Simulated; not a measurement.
## Bands, cutoff and cost in G0W0 for HfIN (layers cut from the bulk crystal)

How do accuracy and time trade against each other in G0W0 on HfIN (layers cut from the bulk crystal)?

Program: an electronic-structure code. Level of theory: G0W0 on PBEsol, plane waves, PAW; PAW set soft_1. Results are calculated unless marked as measured.

## (1) Starting point

The cell holds 6 atoms: 2 I, 2 Hf and 2 N. Cell: a = 3.641 Å, b = 3.641 Å, c = 36.900 Å, α = 90.0°, β = 90.0°, γ = 120.0°. It derives from HfIN. Vacuum lies along c.

The structure was relaxed with PBEsol-D3(BJ). The runs that relaxed it are not among those shown. Spin-orbit coupling is left out unless a step names it. The Coulomb interaction is cut off across the vacuum.

## (2) 207 empty bands, screening to 36 eV

G0W0 replaces the xc potential by the self-energy, built once from these orbitals. Only a window of levels is corrected, while the sums run over the empty bands that the input names. This step takes PAW set soft_1 files.

Input file input.yaml:

```yaml
crystal:
  lattice:
    - [3.6411327964, 0.0, 0.0]
    - [-1.8205663982, 3.1533135003, 0.0]
    - [0.0, 0.0, 36.9]
  atoms:
    - { symbol: I, position: [0.6069530733, 0.3930469267, 0.406882821] }
    - { symbol: Hf, position: [0.27361974, 0.72638026, 0.4657295367] }
    - { symbol: "N", position: [0.9402864067, 0.0597135933, 0.4764556396] }
    - { symbol: "N", position: [0.27361974, 0.72638026, 0.5235443604] }
    - { symbol: Hf, position: [0.9402864067, 0.0597135933, 0.5342704633] }
    - { symbol: I, position: [0.6069530733, 0.3930469267, 0.593117179] }
  periodic: [true, true, false]
kpoints:
  mp_grid: { grid: [6, 6, 1] }
hamiltonian:
  xc: pbesol
  pseudopotentials: { kind: paw, paw: { folder: soft_1 }, xc_functional: pbe }
scf:
  occupations: { method: fixed }
gw:
  n_empty_bands: 207
  ecut_chi: 36
  qp_bands: [v2, c2]
  qp_kpoints: band_edges
  screening: { model: contour_deformation }
```

Run with:

```
$ dft run input.yaml --threads 2 --pin off --max-ram 92160MiB --backend cuda --events-out ev --progress --plain --runs-dir out --devices 1 --max-vram 13GiB
```

Numbers of over 12 decimals in the logs are rounded to 6 here.

The log of the run:

```text
GPUs: using 1 of 1 available (devices: 1).
Engine: dft, x86_64-unknown-linux-gnu
Pseudopotentials: kind: paw
Pseudopotential: I, paw, valence charge 17, recommended cutoff 420 eV (normal), soft_1/I.paw
Pseudopotential: Hf, paw, valence charge 26, recommended cutoff 420 eV (normal), soft_1/Hf.paw
Pseudopotential: N, paw, valence charge 5, recommended cutoff 420 eV (normal), soft_1/N.paw
Functional definition: PBEsol
  exchange = pbesol_x
  correlation = pbesol_c
device memory: the entry about to start is reckoned to put 3.3 GiB on a device that reports 53.2 GiB free (of which the cap on the GPU budget leaves the run 13.0 GiB)
GPU FFT provider: cuFFT
GPU libraries: cuBLAS 13.8.2, cuFFT 12.4.0, cuSOLVER 12.3.4
Crystal: 6 atoms, lattice volume = 423.672 Å³
Basis set: ecut = 420 eV, 8163 PW (Γ)
Bands: 58, of which v1, the nominal top of the filled ones, is band 48 counted from 1 (47 counted from 0)
Symmetry: 12 space group operations
Space group: P-3m1 (ITA 164), of the structure as read, at distance tolerance 7.5e-5 Å
k-points: 7 of 36
Non-local potential: I, projectors of the file, l = 0: 2, l = 1: 2, l = 2: 2, l = 3: 1
Non-local potential: Hf, projectors of the file, l = 0: 3, l = 1: 2, l = 2: 2, l = 3: 3
Non-local potential: N, projectors of the file, l = 0: 2, l = 1: 2, l = 2: 1
PAW form: soft (Blöchl's): semilocal exchange-correlation on the pseudo side does not see the compensation charge
PAW frozen core: I, regenerated for the run's functional, and the local potential with it (the file was generated under x = pbe(κ = 0.804, μ = 0.219515), c = pbe(β = 0.066725))
PAW frozen core: Hf, regenerated for the run's functional, and the local potential with it (the file was generated under x = pbe(κ = 0.804, μ = 0.219515), c = pbe(β = 0.066725))
PAW frozen core: N, regenerated for the run's functional, and the local potential with it (the file was generated under x = pbe(κ = 0.804, μ = 0.219515), c = pbe(β = 0.066725))
PAW one-centre angular grid: I, 590 points (default); XC on 64 Gauss nodes
PAW one-centre angular grid: Hf, 590 points (default); XC on 64 Gauss nodes
PAW one-centre angular grid: N, 110 points (default); XC on 64 Gauss nodes
Initial density: superposition of atomic densities (neutral atoms: chi_scale 0, normalization atom)
Initial wavefunctions: pseudopotential atomic-orbital guess
GPU buffer pool allocated for 156250 grid points (all kernels)
GPU transforms: local potential and band sums: pruned to the plane-wave sphere, on 25×25×250
Functional: x = pbesol(κ = 0.804, μ = 0.123457), c = pbesol(β = 0.046)
SCF iter   1: F=—  HF=-46834.779045 eV  |F-HF|=—  |Δ(HF+E_count)|=         —  Δρ=6.36e-2  dr2=2.77e1  ethr=3.10e-3  ⟨swp⟩=6.3  Hψ=1703  notcnv=0  defer=54
preconditioner: auto → Resta (q_TF=auto, 2.130 Å⁻¹)  ε∞=2.2  [insulator: Δε(μ)=0.083 eV  Ē_g=12.893 eV  n_scr=78 (ndim 8)  ℏωp=14.0 eV  f_vac=0.713  ε∞_Penn≈2.2  vacuum switching on, ρ_ref=1.2e-2 e/Å³]
SCF iter   2: F=—  HF=-46829.612172 eV  |F-HF|=—  |Δ(HF+E_count)|=    5.17e0  Δρ=3.78e-2  dr2=7.88e0  ethr=3.10e-3  ⟨swp⟩=5.4  Hψ=1034  notcnv=0  defer=50
SCF iter   3: F=—  HF=-46828.212733 eV  |F-HF|=—  |Δ(HF+E_count)|=    1.40e0  Δρ=1.08e-2  dr2=3.89e-1  ethr=3.10e-3  ⟨swp⟩=4.0  Hψ=899  notcnv=0  defer=50
SCF iter   4: F=—  HF=-46828.143991 eV  |F-HF|=—  |Δ(HF+E_count)|=   6.87e-2  Δρ=3.23e-3  dr2=1.14e-1  ethr=4.05e-4  ⟨swp⟩=3.6  Hψ=695  notcnv=0  defer=55
SCF iter   5: F=—  HF=-46828.136710 eV  |F-HF|=—  |Δ(HF+E_count)|=   7.28e-3  Δρ=1.57e-3  dr2=1.40e-2  ethr=1.19e-4  ⟨swp⟩=3.6  Hψ=720  notcnv=0  defer=55
SCF iter   6: F=—  HF=-46828.132826 eV  |F-HF|=—  |Δ(HF+E_count)|=   3.88e-3  Δρ=4.79e-4  dr2=6.47e-4  ethr=1.46e-5  ⟨swp⟩=3.7  Hψ=863  notcnv=0  defer=55
SCF iter   7: F=—  HF=-46828.133153 eV  |F-HF|=—  |Δ(HF+E_count)|=   3.28e-4  Δρ=4.53e-4  dr2=1.00e-3  ethr=6.74e-7  ⟨swp⟩=3.3  Hψ=952  notcnv=0  defer=55
SCF iter   8: F=—  HF=-46828.132841 eV  |F-HF|=—  |Δ(HF+E_count)|=   3.12e-4  Δρ=1.71e-4  dr2=1.12e-4  ethr=6.74e-7  ⟨swp⟩=3.4  Hψ=769  notcnv=0  defer=55
SCF iter   9: F=—  HF=-46828.132807 eV  |F-HF|=—  |Δ(HF+E_count)|=   3.44e-5  Δρ=1.95e-5  dr2=1.97e-6  ethr=1.17e-7  ⟨swp⟩=3.1  Hψ=845  notcnv=0  defer=51
SCF iter  10: F=-46828.132806 eV  HF=-46828.132806 eV  |F-HF|=1.34e-8  |Δ(HF+E_count)|=   8.88e-7  Δρ=3.01e-6  dr2=4.89e-8  ethr=1.04e-10  ⟨swp⟩=22.6  Hψ=3380  notcnv=0
SCF 1 converged in 10 iterations: F = -46828.132806 eV  dr2 = 4.89e-8
  greatest PAW one-centre occupation: 0.999 electrons in one spin orbital (limit 2), on the I atom at site 5 (counted from 0), in its partial waves of l = 2
device memory: the entry about to start is reckoned to put 3.9 GiB (of the 4.0 GiB reckoned in all, the device holds 0.1 GiB already) on a device that reports 53.0 GiB free (of which the cap on the GPU budget leaves the run 12.9 GiB)
NSCF: frozen V_eff on 7 k-points
the band table was solved once the SCF had ended and its energy, with any forces and stress, was formed, with the checks that follow a solve (2292 applications of the Hamiltonian). They found nothing against the state; the energy, forces and stress were not computed again (output.eigenvalues in the input reference)
device memory: the entry about to start is reckoned to put 3.4 GiB on a device that reports 53.1 GiB free (of which the cap on the GPU budget leaves the run 13.0 GiB)
NSCF: frozen V_eff on 7 k-points
G₀W₀ screening: q 1/7
[... further progress lines ...]
SCF converged after 10 iterations
Free energy (F): -46828.132806 eV
Harris-Foulkes:  -46828.132806 eV  (|F-HF|=1.34e-8)
Internal energy: -46828.132806 eV  (E = F + TS)
E sigma→0 (E₀):  -46828.132806 eV
Fermi energy:    -4.912231 eV
--- Per-component energies (eV) ---
  E_band       = -2502.383358
  E_kinetic    = 1393.743413
  E_local      = -494812.450772  (includes V_loc(G=0)·N_el)
  E_nonlocal   = 443.396043
  E_hartree    = 246091.559185
  E_xc         = -862.968977
  E_vxc        = -883.240261  (∫ρ·V_xc dr)
  E_paw        = -24809.380552  (= ΣΔE_a)
  E_vpaw       = -826.870215  (= ΣTr[D̂ρ^β])
  E_aug_tail   = -0.003141  (compensation charges beyond the density's cutoff)
  E_ewald      = 225724.589414
  E_core_change = 3.382582  (= ΣΔE_core)
  E_smearing   = -0.000000  (= −TS)
  E_closure    = -0.000000  (closes the sum)
  Σ components = -46828.132806   (vs F -46828.132806, Δ=0.00e0)
--- Band table (eV; the first three rows and the last of 7) ---
  k-point 0: bands = [... 44 lower, -5.0646, -5.0646, -4.9122, -4.9122, -2.8015, -2.7283, -2.7283, -1.5991 (-1.5991°), ... 6 higher]
  k-point 1: bands = [... 44 lower, -6.5987, -5.6848, -5.6312, -5.3576, -2.5664, -2.4350, -1.9232, -1.2078 (-1.2078°), ... 6 higher]
  k-point 2: bands = [... 44 lower, -7.3324, -6.3529, -6.3360, -6.0691, -2.2286, -2.1820, -1.7972, -1.1928, ... 6 higher]
  k-point 6: bands = [... 44 lower, -8.0794, -7.2517, -7.2517, -6.2044, -4.0278, -2.7023, -1.4471, -1.4471, ... 6 higher]
  ° read free of the cell's end (the report's vacuum.weakly_bound_levels)
--- G₀W₀: contour deformation, 7 samples at zero and on the imaginary axis and 2 off it, 36 q-points, 207 empty bands' worth ---
  eigenvalues of the whole cell's RPA ε∞ on this k-mesh (on a slab, of 1 + 4πα/V) = 1.2319, 2.8729, 2.8729; static W/v taken at q = 0 is 0.513273
  bands read: the sum over 255 bands ends inside a degenerate multiplet in 1 slot, whose members it reads at an even weight; the widest, k=6: bands 255 to 256 (counted from 1) at 1/2 each
  gw.qp_kpoints: band_edges: 6 of 7 stored k-points solved, in 1 pass; an edge of the gap read off the rows below is read off those points alone
    valence top: of the k-points left out ik 4 came nearest to being solved in a further pass, in band 48 (counted from 1, as in the quasiparticle table): it holds the edge there only if its correction is more favourable than any solved in that band by at least 0.746 eV; those differ by 0.398 eV
    conduction bottom: of the k-points left out ik 4 came nearest to being solved in a further pass, in band 49 (counted from 1, as in the quasiparticle table): it holds the edge there only if its correction is more favourable than any solved in that band by at least 1.011 eV; those differ by 0.505 eV
    ik  band        ε_KS         Σx   Σc(E_QP)       V_xc       Z   E_QP_lin       E_QP  E_QP is
     0    47     -4.9122   -18.5211     1.9174   -16.4142  0.7947    -5.1023    -5.1018  root
     0    48     -4.9122   -18.5211     1.9174   -16.4142  0.7947    -5.1023    -5.1018  root
     0    49     -2.8015    -8.2619    -3.6659   -12.7104  0.8081    -2.0095    -2.0189  root
     0    50     -2.7283   -11.1424    -4.2130   -16.6704  0.7885    -1.3776    -1.4133  root
     1    47     -5.6312   -17.7706     1.7920   -15.7345  0.7890    -5.8763    -5.8753  root
     1    48     -5.3576   -18.2511     1.9494   -16.0794  0.7905    -5.5806    -5.5798  root
     1    49     -2.5664   -11.0025    -3.9462   -16.2143  0.7906    -1.2690    -1.3009  root
     1    50     -2.4350   -11.7149    -4.0473   -17.0745  0.7861    -1.0860    -1.1228  root
     2    47     -6.3360   -17.6487     2.0423   -15.2673  0.7808    -6.6771    -6.6750  root
     2    48     -6.0691   -18.2394     2.1664   -15.7958  0.7824    -6.3478    -6.3464  root
     2    49     -2.2286   -10.9532    -3.9083   -16.1487  0.7863    -0.9054    -0.9413  root
     2    50     -2.1820   -11.8385    -4.1184   -17.2974  0.7830    -0.7997    -0.8416  root
     3    47     -6.5354   -17.8620     2.2360   -15.2520  0.7782    -6.9120    -6.9094  root
     3    48     -6.4278   -18.6969     2.3534   -16.1021  0.7765    -6.6703    -6.6692  root
     3    49     -2.9448   -10.1964    -3.8255   -15.2298  0.7926    -1.7092    -1.7369  root
     3    50     -2.0220   -11.8232    -4.3510   -17.5471  0.7780    -0.5994    -0.6490  root
     5    47     -6.8244   -20.1772     2.9864   -17.1002  0.7659    -6.9151    -6.9149  root
     5    48     -6.4367   -20.7555     2.9958   -17.7679  0.7696    -6.4285    -6.4285  root
     5    49     -3.4005   -11.0780    -3.6851   -16.0052  0.7927    -2.1302    -2.1584  root
     5    50     -2.1506   -10.9211    -4.0835   -16.2637  0.7862    -0.8557    -0.8915  root
     6    47     -7.2517   -19.9644     3.1868   -16.6283  0.7566    -7.4015    -7.4011  root
     6    48     -6.2044   -21.8257     3.2682   -18.6778  0.7693    -6.0844    -6.0841  root
     6    49     -4.0278   -11.4397    -3.3628   -15.9963  0.7962    -2.8116    -2.8341  root
     6    50     -2.7023   -10.6146    -4.1044   -15.9526  0.7915    -1.4368    -1.4686  root
```

Wall time 25 s (1 × NVIDIA H100 80GB HBM3 (shared by 6 runs) with 2 threads of AMD EPYC 7R13 (Zen 3), shared host); peak memory 1.6 GiB; 31 s of CPU time.

This step gave:

```
bands summed                                 : 255
plane waves in the screening matrix          : 199
q-points in the mesh                         : 36
G0W0 gap on the mesh                         : 2.268 eV
k of the valence top                         : 0, 0, 0
k of the conduction bottom                   : 0.3333, 0.3333, 0
starting gap on the mesh                     : 0.8844 eV
Z at the valence top                         : 0.7947
Z at the conduction bottom                   : 0.7962
least direct G0W0 gap on the computed points : 3.083 eV
```

The gap on the mesh goes from 0.88 eV to 2.27 eV, a correction of +1.38 eV. Between the two edge states, bare exchange in place of the xc potential would open the gap by 6.66 eV, and correlation takes back 5.28 eV.

## (3) 504 empty bands, screening to 65 eV

Another rung: the empty bands reach about as high as the screening cutoff, so the two stay in balance.

input.yaml, as its differences from that of step 2:

```diff
@@ -20,5 +20,6 @@
   occupations: { method: fixed }
+  convergence: { dr2_threshold: 1.0e-10 }
 gw:
-  n_empty_bands: 207
-  ecut_chi: 36
+  n_empty_bands: 504
+  ecut_chi: 65.0
   qp_bands: [v2, c2]
```

The log of the run:

```text
GPUs: using 1 of 1 available (devices: 1).
[...]
GPU FFT provider: cuFFT
GPU libraries: cuBLAS 13.8.2, cuFFT 12.4.0, cuSOLVER 12.3.4
Crystal: 6 atoms, lattice volume = 423.672 Å³
Basis set: ecut = 420 eV, 8163 PW (Γ)
Bands: 58, of which v1, the nominal top of the filled ones, is band 48 counted from 1 (47 counted from 0)
Symmetry: 12 space group operations
[...]
k-points: 7 of 36
[...]
GPU buffer pool allocated for 156250 grid points (all kernels)
[...]
SCF iter   1: F=—  HF=-46834.779045 eV  |F-HF|=—  |Δ(HF+E_count)|=         —  Δρ=6.36e-2  dr2=2.77e1  ethr=3.10e-3  ⟨swp⟩=6.3  Hψ=1703  notcnv=0  defer=54
[...]
SCF iter  15: F=-46828.132806 eV  HF=-46828.132806 eV  |F-HF|=8.73e-10  |Δ(HF+E_count)|=  8.73e-11  Δρ=2.60e-8  dr2=1.15e-11  ethr=1.00e-12  ⟨swp⟩=2.0  Hψ=756  notcnv=0
SCF 1 converged in 15 iterations: F = -46828.132806 eV  dr2 = 1.15e-11
[...]
NSCF: frozen V_eff on 7 k-points
[...]
G₀W₀ screening: q 1/7
[... further progress lines ...]
SCF converged after 15 iterations
Free energy (F): -46828.132806 eV
[...]
Internal energy: -46828.132806 eV  (E = F + TS)
E sigma→0 (E₀):  -46828.132806 eV
Fermi energy:    -4.912079 eV
[...]
--- Band table (eV; the first three rows and the last of 7) ---
  k-point 0: bands = [... 44 lower, -5.0645, -5.0645, -4.9121, -4.9121, -2.8012, -2.7280, -2.7280, -1.5989 (-1.5989°), ... 6 higher]
  k-point 1: bands = [... 44 lower, -6.5985, -5.6846, -5.6311, -5.3574, -2.5662, -2.4348, -1.9229, -1.2076 (-1.2076°), ... 6 higher]
  k-point 2: bands = [... 44 lower, -7.3322, -6.3527, -6.3358, -6.0690, -2.2284, -2.1818, -1.7970, -1.1926, ... 6 higher]
  k-point 6: bands = [... 44 lower, -8.0793, -7.2516, -7.2516, -6.2042, -4.0276, -2.7020, -1.4468, -1.4468, ... 6 higher]
  ° read free of the cell's end (the report's vacuum.weakly_bound_levels)
[...]
0    47     -4.9121   -18.5211     1.5578   -16.4142  0.7875    -5.4659    -5.4613  root
     0    48     -4.9121   -18.5211     1.5578   -16.4142  0.7875    -5.4659    -5.4613  root
     0    49     -2.8012    -8.2619    -3.8164   -12.7103  0.8041    -2.1634    -2.1692  root
     0    50     -2.7280   -11.1423    -4.5117   -16.6704  0.7828    -1.6921    -1.7117  root
     1    47     -5.6311   -17.7706     1.4589   -15.7345  0.7827    -6.2142    -6.2083  root
     1    48     -5.3574   -18.2511     1.6081   -16.0794  0.7836    -5.9263    -5.9210  root
     1    49     -2.5662   -11.0025    -4.2282   -16.2143  0.7847    -1.5648    -1.5826  root
     1    50     -2.4348   -11.7148    -4.3575   -17.0745  0.7800    -1.4130    -1.4327  root
[...]
6    47     -7.2516   -19.9645     2.9337   -16.6283  0.7494    -7.6579    -7.6541  root
     6    48     -6.2042   -21.8258     2.9989   -18.6778  0.7600    -6.3536    -6.3533  root
     6    49     -4.0276   -11.4397    -3.6195   -15.9962  0.7905    -3.0775    -3.0905  root
     6    50     -2.7020   -10.6145    -4.3765   -15.9526  0.7864    -1.7217    -1.7405  root
```

It took 58 s on 1 × NVIDIA H100 80GB HBM3 (shared by 6 runs) with 2 threads; peak memory 2.1 GiB; 68 s of CPU time.

Numbers from this step:

- bands summed: 552
- plane waves in the screening matrix: 547
- q-points in the mesh: 36
- G0W0 gap on the mesh: 2.371 eV
- k of the valence top: 0, 0, 0
- k of the conduction bottom: 0.3333, 0.3333, 0
- starting gap on the mesh: 0.8845 eV
- Z at the valence top: 0.7875
- Z at the conduction bottom: 0.7905
- least direct G0W0 gap on the computed points: 3.263 eV

Against the run with 6×6×1 mesh, 207 empty bands, screening to 36 eV, PAW set soft_1 files, the gap moves by +0.10 eV.

## (4) Convergence and cost

Times are wall times on 1 × NVIDIA H100 80GB HBM3 (shared by 6 runs) with 2 threads of AMD EPYC 7R13 (Zen 3), shared host, good to a factor of about two.

| mesh | files | frequency | bands summed | cutoff (eV) | start (eV) | G0W0 (eV) | time | host memory (GiB) |
| --- | --- | --- | --- | --- | --- | --- | --- | --- |
| 6×6×1 | PAW set soft_1 | contour deformation | 255 | 36 | 0.884 | 2.268 | 25 s | 1.6 |
| 6×6×1 | PAW set soft_1 | contour deformation | 552 | 65 | 0.884 | 2.371 | 58 s | 2.1 |

The parts of the quasiparticle energy at the two band edges (eV; QP = start + Σx + Σc − Vxc):

| run | edge | start | Σx | Σc | Vxc | Z | QP |
| --- | --- | --- | --- | --- | --- | --- | --- |
| 255 bands | valence top | -4.91 | -18.52 | 1.92 | -16.41 | 0.79 | -5.10 |
| 255 bands | conduction bottom | -4.03 | -11.44 | -3.36 | -16.00 | 0.80 | -2.83 |
| 552 bands | valence top | -4.91 | -18.52 | 1.56 | -16.41 | 0.79 | -5.46 |
| 552 bands | conduction bottom | -4.03 | -11.44 | -3.62 | -16.00 | 0.79 | -3.09 |

## (5) Results

| Property | Result |
| --- | --- |
| 255 bands, 36 eV | 2.268 eV |
| 552 bands, 65 eV | 2.371 eV |
| estimated limit in bands and cutoff | 2.46 eV |
| mesh and start | 6×6×1, PBEsol |

A line in one over the bands through the two rungs gives 2.46 eV, +0.09 eV from the top rung; with two points alone it is an unchecked estimate. The rungs stand 0.19 eV (255 bands) and 0.09 eV (552 bands) from it. From 255 to 552 bands the gap moves by +0.10 eV while the time grows 2.4-fold. Σc changes by −0.36 eV at the valence top and −0.26 eV at the conduction bottom, so the levels themselves move more than the gap between them. The mesh in the plane is coarse for a sheet; gap and any exciton binding can still move on denser ones. The many-body steps are scalar-relativistic: spin-orbit coupling is not in them.

[Paths, hosts, dates, memory and timing lines, banners, echoed tables and standing remarks are left out of the program output.]

[Logs are printed without paths, hosts, clocks, repeated set-up lines and the standing remarks that a program may print on its own settings, such as how far it seeks lower states.]

[Runs of the session that timed out or met a known fault of the program may be left out.]

[Cells called generated may have been cut or substituted from an entry of the Crystallography Open Database or the Materials Project.]

[Hosts, paths, dates, database ids (printed as entryN), source tags and the programs' standing remarks are cut or masked in the printed files.]
